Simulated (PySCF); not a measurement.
Gas-phase reaction: InH₃ + 2 Cl₂ ⇌ InHCl₂ + 2 HCl

Energies from PySCF, thermal terms from the rigid-rotor harmonic-oscillator model, ideal gas at 1 bar. † marks an energy on the PBE0/def2-TZVP geometry and frequencies; other levels use their own. CCSD(T) freezes the core. All species are closed-shell singlets. In: scalar-relativistic def2 core potential, no spin-orbit coupling. InH₃, InHCl₂: computed as isolated molecules; such fragments, hydroxides, amides, oligomers or adducts are transient or little studied in the gas. CCSD(T) isn't extrapolated to the basis-set limit.

PBE/def2-SVP gives ΔH°(298 K) = -570 kJ.

Task: What do ωB97X-V/def2-TZVP†, r2SCAN/def2-TZVP†, CCSD(T)/def2-TZVPP† give?

Result: ωB97X-V/def2-TZVP†: -577 kJ; r2SCAN/def2-TZVP†: -585 kJ; CCSD(T)/def2-TZVPP†: -594 kJ. For scale, ΔH°(298 K) is -570 kJ at this level, -571 kJ at ωB97M-V/def2-TZVP†, and runs from -654 to -455 kJ over the 18 levels computed († marks an energy on the PBE0/def2-TZVP geometry).
